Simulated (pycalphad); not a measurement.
**Effect of Sn content in Al-Sn**

Source of the numbers: pycalphad with the COST 507 light-alloy database (1999); pressure 1 atm. The database dates from 1999; later assessments differ in places, in temperatures and in the compounds included. Amounts are mole fractions of atoms.

Question: One of these alloys has its liquidus at 588 °C, its solidus at 229 °C, and holds fcc 0.64, liquid 0.36 at 352 °C. Which?
(A) Al-8.33Sn (at.%)
(B) Al-33.3Sn (at.%)
(C) Al-16.65Sn (at.%)

Answer: B, Al-33.3Sn (at.%). The others: Al-8.33Sn (at.%), liquidus 620, solidus 229; Al-16.65Sn (at.%), liquidus 601, solidus 229
